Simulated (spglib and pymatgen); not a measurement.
**Sr$_{2}$B$_{4}$Rh$_{5}$ in Fmmm**

Space group Fmmm (No. 69); a = 5.5418 Å, b = 10.0781 Å, c = 11.2615 Å, α = β = γ = 90.00°

```json
[
 {"atom": "Sr", "site": "8i", "symmetry": "mm2", "x": "0.0000", "y": "0.0000", "z": "0.1438"},
 {"atom": "B", "site": "16m", "symmetry": "m..", "x": "0.0000", "y": "0.3354", "z": "0.1284"},
 {"atom": "Rh", "site": "4b", "symmetry": "mmm", "x": "0.5000", "y": "0.5000", "z": "0.5000"},
 {"atom": "Rh", "site": "8e", "symmetry": "..2/m", "x": "0.2500", "y": "0.2500", "z": "0.0000"},
 {"atom": "Rh", "site": "8f", "symmetry": "222", "x": "0.2500", "y": "0.2500", "z": "0.2500"}
]
```

Q: Expand the sites to the full conventional cell.

A: 44 atoms, in fractional coordinates:

| atom | x | y | z |
|---|---|---|---|
| Sr | 0.0000 | 0.0000 | 0.1438 |
| Sr | 0.0000 | 0.0000 | 0.8562 |
| Sr | 0.0000 | 0.5000 | 0.3562 |
| Sr | 0.0000 | 0.5000 | 0.6438 |
| Sr | 0.5000 | 0.0000 | 0.3562 |
| Sr | 0.5000 | 0.0000 | 0.6438 |
| Sr | 0.5000 | 0.5000 | 0.1438 |
| Sr | 0.5000 | 0.5000 | 0.8562 |
| B | 0.0000 | 0.1646 | 0.3716 |
| B | 0.0000 | 0.1646 | 0.6284 |
| B | 0.0000 | 0.3354 | 0.1284 |
| B | 0.0000 | 0.3354 | 0.8716 |
| B | 0.0000 | 0.6646 | 0.1284 |
| B | 0.0000 | 0.6646 | 0.8716 |
| B | 0.0000 | 0.8354 | 0.3716 |
| B | 0.0000 | 0.8354 | 0.6284 |
| B | 0.5000 | 0.1646 | 0.1284 |
| B | 0.5000 | 0.1646 | 0.8716 |
| B | 0.5000 | 0.3354 | 0.3716 |
| B | 0.5000 | 0.3354 | 0.6284 |
| B | 0.5000 | 0.6646 | 0.3716 |
| B | 0.5000 | 0.6646 | 0.6284 |
| B | 0.5000 | 0.8354 | 0.1284 |
| B | 0.5000 | 0.8354 | 0.8716 |
| Rh | 0.0000 | 0.0000 | 0.5000 |
| Rh | 0.0000 | 0.5000 | 0.0000 |
| Rh | 0.5000 | 0.0000 | 0.0000 |
| Rh | 0.5000 | 0.5000 | 0.5000 |
| Rh | 0.2500 | 0.2500 | 0.0000 |
| Rh | 0.2500 | 0.2500 | 0.5000 |
| Rh | 0.2500 | 0.7500 | 0.0000 |
| Rh | 0.2500 | 0.7500 | 0.5000 |
| Rh | 0.7500 | 0.2500 | 0.0000 |
| Rh | 0.7500 | 0.2500 | 0.5000 |
| Rh | 0.7500 | 0.7500 | 0.0000 |
| Rh | 0.7500 | 0.7500 | 0.5000 |
| Rh | 0.2500 | 0.2500 | 0.2500 |
| Rh | 0.2500 | 0.2500 | 0.7500 |
| Rh | 0.2500 | 0.7500 | 0.2500 |
| Rh | 0.2500 | 0.7500 | 0.7500 |
| Rh | 0.7500 | 0.2500 | 0.2500 |
| Rh | 0.7500 | 0.2500 | 0.7500 |
| Rh | 0.7500 | 0.7500 | 0.2500 |
| Rh | 0.7500 | 0.7500 | 0.7500 |

Coordinates from mp-8896 of the Materials Project (computed, not measured). By spglib and pymatgen, symprec 0.01 Å.
